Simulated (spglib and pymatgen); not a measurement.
## Nd$_{2}$GaNi$_{2}$ in Immm

Space group Immm (No. 71); a = 4.2579 Å, b = 5.4063 Å, c = 8.5145 Å, α = β = γ = 90.00°

| atom | site | symmetry | x | y | z |
|---|---|---|---|---|---|
| Nd | 4j | mm2 | 0.0000 | 0.5000 | 0.2004 |
| Ga | 2a | mmm | 0.0000 | 0.0000 | 0.0000 |
| Ni | 4h | m2m | 0.0000 | 0.2389 | 0.5000 |

### Question
Expand the sites to the full conventional cell.

### Answer
10 atoms, in fractional coordinates:

```csv
atom,x,y,z
Nd,0.0000,0.5000,0.2004
Nd,0.0000,0.5000,0.7996
Nd,0.5000,0.0000,0.2996
Nd,0.5000,0.0000,0.7004
Ga,0.0000,0.0000,0.0000
Ga,0.5000,0.5000,0.5000
Ni,0.0000,0.2389,0.5000
Ni,0.0000,0.7611,0.5000
Ni,0.5000,0.2611,0.0000
Ni,0.5000,0.7389,0.0000
```

Coordinates from mp-1206785 of the Materials Project (computed, not measured). (spglib and pymatgen; tolerance 0.01 Å.)
